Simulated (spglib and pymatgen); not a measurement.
Space group Cmmm (No. 65); a = 7.238 Å, b = 9.831 Å, c = 3.589 Å, α = 90.00°, β = 90.00°, γ = 90.00°

```csv
atom,site,symmetry,x,y,z
Li,4f,..2/m,0.2500,0.2500,0.5000
Co,2a,mmm,0.0000,0.0000,0.0000
Cl,4h,2mm,0.2713,0.5000,0.5000
Cl,4i,m2m,0.0000,0.2335,0.0000
```

List all atoms of the conventional cell.

14 atoms, in fractional coordinates:

```json
[
 {"atom": "Li", "x": "0.2500", "y": "0.2500", "z": "0.5000"},
 {"atom": "Li", "x": "0.2500", "y": "0.7500", "z": "0.5000"},
 {"atom": "Li", "x": "0.7500", "y": "0.2500", "z": "0.5000"},
 {"atom": "Li", "x": "0.7500", "y": "0.7500", "z": "0.5000"},
 {"atom": "Co", "x": "0.0000", "y": "0.0000", "z": "0.0000"},
 {"atom": "Co", "x": "0.5000", "y": "0.5000", "z": "0.0000"},
 {"atom": "Cl", "x": "0.2287", "y": "0.0000", "z": "0.5000"},
 {"atom": "Cl", "x": "0.2713", "y": "0.5000", "z": "0.5000"},
 {"atom": "Cl", "x": "0.7287", "y": "0.5000", "z": "0.5000"},
 {"atom": "Cl", "x": "0.7713", "y": "0.0000", "z": "0.5000"},
 {"atom": "Cl", "x": "0.0000", "y": "0.2335", "z": "0.0000"},
 {"atom": "Cl", "x": "0.0000", "y": "0.7665", "z": "0.0000"},
 {"atom": "Cl", "x": "0.5000", "y": "0.2665", "z": "0.0000"},
 {"atom": "Cl", "x": "0.5000", "y": "0.7335", "z": "0.0000"}
]
```

The structure is the DFT-relaxed one (GGA, GGA+U or r2SCAN) of Materials Project entry mp-22980. Worked out with spglib and pymatgen to 0.01 Å.
